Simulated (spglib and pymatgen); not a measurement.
# Ti$_{3}$SnC$_{2}$ in P6₃/mmc

Space group P6₃/mmc (No. 194); a = 3.140 Å, b = 3.140 Å, c = 18.683 Å, α = 90.00°, β = 90.00°, γ = 120.00°

```json
[
 {"atom": "Ti", "site": "2a", "symmetry": "-3m.", "x": "0.0000", "y": "0.0000", "z": "0.0000"},
 {"atom": "Ti", "site": "4f", "symmetry": "3m.", "x": "0.3333", "y": "0.6667", "z": "0.1248"},
 {"atom": "Sn", "site": "2b", "symmetry": "-6m2", "x": "0.0000", "y": "0.0000", "z": "0.2500"},
 {"atom": "C", "site": "4f", "symmetry": "3m.", "x": "0.6667", "y": "0.3333", "z": "0.0684"}
]
```

**Question.** Do the factor-group analysis of the Γ-point phonons.

**Answer.** Point group 6/mmm, 12 atoms in the primitive cell, 36 modes. Γ = 2A1g + 3B1g + 2E1g + 3E2g + 4A2u + 3B2u + 4E1u + 3E2u. Acoustic: A2u + E1u. IR active: 3A2u + 3E1u. Raman active: 2A1g + 2E1g + 3E2g. Silent: 3B1g + 3B2u + 3E2u. (Labels as in phonopy's character tables, standard setting.)

Coordinates from mp-21023 of the Materials Project (computed, not measured). Analysis: spglib and pymatgen, 0.01 Å.
